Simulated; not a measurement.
Some atoms of an NVE trajectory of composition TiAl, cell Ti24Al24, held well above this temperature first, at a temperature that wasn't checked against the liquidus, so perhaps supercooled [in the run: it was liquid; mean temperature 1866 K (target 1870 K); density 3.33 g/cm³, volume +10 % from the start cell's]; time step 2.0 fs, velocity Verlet. All values below come from PBE (plane waves, PAW). On the run's last frame a denser k-mesh moved the forces by 0.034 eV/Å rms, the static pressure by 0.00 GPa and the free energy by -2 meV/atom, which is about how far such values are converged.

| atom | mass (u) | x y z (Å) | v (Å/fs) | F (eV/Å) |
|---|---|---|---|---|
| Ti3 | 47.867 | 6.58464 7.85975 1.92708 | 0.002051 0.003870 0.004993 | -1.0478 -0.5446 0.6507 |
| Ti6 | 47.867 | 11.47276 9.11199 6.00813 | 0.001066 0.005334 -0.005980 | -0.5825 1.1985 0.0020 |
| Ti13 | 47.867 | 3.51842 2.90181 2.30964 | 0.001932 0.001550 -0.004188 | 0.5610 -1.3360 0.1409 |
| Ti21 | 47.867 | 5.19602 -0.34374 6.79006 | -0.009908 -0.000766 -0.000483 | 0.3083 -0.8894 -0.5964 |
| Ti24 | 47.867 | 3.76918 4.66984 4.95777 | -0.005262 0.003339 0.008201 | 1.3757 -0.3523 -0.4146 |
| Al27 | 26.982 | 7.51061 7.04782 -2.36003 | 0.006666 0.002508 0.005170 | -0.7871 -0.3630 0.7834 |
| Al42 | 26.982 | 7.92689 3.82630 2.27583 | 0.001946 0.017056 -0.001779 | 0.5663 -0.9257 0.0751 |
| Al45 | 26.982 | 5.32130 7.41745 -0.65250 | -0.001473 0.006007 -0.004651 | 0.2845 0.4117 0.5406 |

Q: Give their positions one step later.

A: x' = x + vΔt + FΔt²/(2m), with 1 eV/(Å·u) = 0.0096485 Å/fs².
| atom | x' y' z' (Å) |
|---|---|
| Ti3 | 6.58832 7.86727 1.93733 |
| Ti6 | 11.47466 9.12314 5.99617 |
| Ti13 | 3.52251 2.90437 2.30132 |
| Ti21 | 5.17633 -0.34563 6.78885 |
| Ti24 | 3.75921 4.67637 4.97400 |
| Al27 | 7.52337 7.05257 -2.34913 |
| Al42 | 7.93118 3.85975 2.27233 |
| Al45 | 5.31855 7.42976 -0.66141 |
